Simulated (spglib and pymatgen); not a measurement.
Space group Cmcm (No. 63); a = 3.9618 Å, b = 14.8846 Å, c = 14.8570 Å, α = 90.00°, β = 90.00°, γ = 90.00°

| atom | site | symmetry | x | y | z |
|---|---|---|---|---|---|
| Er | 8f | m.. | 0.0000 | 0.0405 | 0.6256 |
| Er | 8f | m.. | 0.0000 | 0.2600 | 0.1292 |
| Er | 4c | m2m | 0.0000 | 0.6065 | 0.2500 |
| Ni | 4c | m2m | 0.0000 | 0.4137 | 0.2500 |
| Ni | 4c | m2m | 0.0000 | 0.1868 | 0.7500 |
| Te | 8f | m.. | 0.0000 | 0.6156 | 0.0398 |

Question: List the strongest reflections for neutron radiation (λ = 1.5401 Å).

Answer: Simulated powder pattern, neutron, λ = 1.5401 Å (kinematic, ideal powder, no thermal factors, coherent scattering alone; the 30 strongest lines at most, above 1 %, up to 2θ = 90°):

```csv
2θ (°),d (Å),I/Imax (%),hkl
11.90,7.428,74,(002)
13.29,6.654,53,(021)
29.44,3.031,27,(131)
33.58,2.666,95,(114)
34.07,2.629,93,(044)
34.12,2.625,100,(133)
36.69,2.447,40,(061)
37.76,2.380,57,(150)
38.30,2.347,56,(115)
45.20,2.004,65,(154)
45.75,1.981,78,(200)
48.95,1.859,39,(171)
48.99,1.857,40,(008)
53.33,1.716,33,(156)
58.14,1.585,25,(175)
58.25,1.582,74,(244)
60.02,1.540,35,(261)
60.60,1.526,37,(190)
66.49,1.405,47,(177)
67.74,1.382,41,(0 10 4)
69.27,1.355,48,(208)
70.71,1.331,27,(0 10 5)
74.26,1.276,32,(1 11 1)+(0 10 6)
75.33,1.260,33,(1 5 10)
76.78,1.240,25,(314)
77.09,1.236,27,(333)
84.25,1.148,27,(354)
85.61,1.133,63,(2 10 4)
85.99,1.129,34,(269)
88.39,1.105,42,(2 10 5)
```

Coordinates from mp-567994 of the Materials Project (computed, not measured). Worked out with spglib and pymatgen to 0.01 Å.
